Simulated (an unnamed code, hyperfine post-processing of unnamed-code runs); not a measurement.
# From spin density to shift: 7Li in Li3CrSiCO7

A spin-polarised calculation (DFT, PBEsol+U, plane-wave PAW, default files (PAW set soft_2), collinear spin, scalar-relativistic; the unnamed code) with all Cr moments parallel (S = 1.5 each) puts a spin density ρ↑ − ρ↓ of 0.007438 e/Å³, counted along the moments, at one Li nucleus (3 Cr through links of 89 to 96° (3) and 114° (1)). Take g = 2, spin-only moments and Θ = 0 K (a pure Curie law); γ/2π of 7Li is 16.5483 MHz/T.

**Task.** Find the contact field, the hyperfine constant and the contact shift at 330 K and 250 K, supposing that the crystal is a paramagnet with these local moments at both.

1. A spin density ρ_s carries a moment density μB ρ_s, and the contact field is B_c = (2μ₀/3) μB ρ_s. For 1 e/Å³ that is 7.769 T, so B_c = 0.05779 T.

2. With H = A S·I summed over the ions, A = γB_c/(2πS) = 16.5483 × 0.05779 / 1.5 = 0.638 MHz.

3. In a field B0 the paramagnet reaches only a fraction of saturation, M/M_sat = g μB (S + 1) B0 / [3 k_B (T − Θ)]. At 330 K this is 3.3925e-03 per tesla, or 2.39 % at 7.05 T.

4. The shift is that fraction of B_c over B0, so B0 drops out: δ = 0.05779 × 3.3925e-03 × 10⁶ = 196 ppm at 330 K.

5. At 250 K it scales by (330 − Θ)/(250 − Θ) = 1.320, to 259 ppm.

6. The sign says that the spin at the nucleus is parallel to the Cr moments, as where half-filled orbitals delocalise onto the site. Over this level and the 2 others of the session's ladder with the same moment and an open gap (any hybrids aside), the field runs from 0.0561 to 0.0580 T. Orbital and pseudocontact parts are not included.

Measured cost of this study's runs, whether or not they are used above (unnamed code, Li3CrSiCO7, 26 atoms, cutoff 420 eV), all on 4 threads of Arm Neoverse V2, shared host:

| run | level | k-mesh | runs | wall time |
| --- | --- | --- | --- | --- |
| relaxation of atoms and fields at the nuclei | PBEsol+U, spin-polarised | 4×3×2 | 1 | 81 s |
| SCF and fields at the nuclei | PBEsol+U, spin-polarised | 4×3×3 | 3 | 23 to 34 s each |
| SCF and fields at the nuclei | LDA+U, spin-polarised | 4×3×3 | 1 | 19 s |
| SCF and fields at the nuclei (altered settings) | PBEsol+U, spin-polarised | 4×3×3 | 1 | 20 s |

[Hosts, paths, dates, database ids (printed as entryN), source tags and the programs' standing remarks are cut or masked in the printed files.]
